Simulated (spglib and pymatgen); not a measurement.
# Ho3In in Pm-3m

```cif
data_Ho3In
_chemical_formula_sum 'Ho3 In1'
_space_group_name_H-M_alt 'Pm-3m'
_space_group_IT_number 221
_space_group_name_Hall '-P 4 2 3'
_cell_length_a 4.80485
_cell_length_b 4.80485
_cell_length_c 4.80485
_cell_angle_alpha 90.000
_cell_angle_beta 90.000
_cell_angle_gamma 90.000
loop_
_atom_site_label
_atom_site_type_symbol
_atom_site_symmetry_multiplicity
_atom_site_Wyckoff_symbol
_atom_site_fract_x
_atom_site_fract_y
_atom_site_fract_z
_atom_site_occupancy
Ho1 Ho 3 d 0.00000 0.00000 0.50000 1
In1 In 1 b 0.50000 0.50000 0.50000 1
```

Task: Describe the stacking of atomic layers parallel to (211) and the surface mesh of an ideal cut.

Result: Surface mesh 6.795 Å × 8.322 Å, angle 90.0°, area 56.55 Å². The stacking repeats (up to a lateral shift) every 1.962 Å. Layers (atoms within 0.1 Å grouped), per mesh:

| layer | height (Å) | atoms | gap to next (Å) |
|---|---|---|---|
| 1 | 0.00 | Ho In | 0.98 |
| 2 | 0.98 | Ho2 | 0.98 |

The structure is the DFT-relaxed one (GGA, GGA+U or r2SCAN) of Materials Project entry mp-863737. By spglib and pymatgen, symprec 0.01 Å.
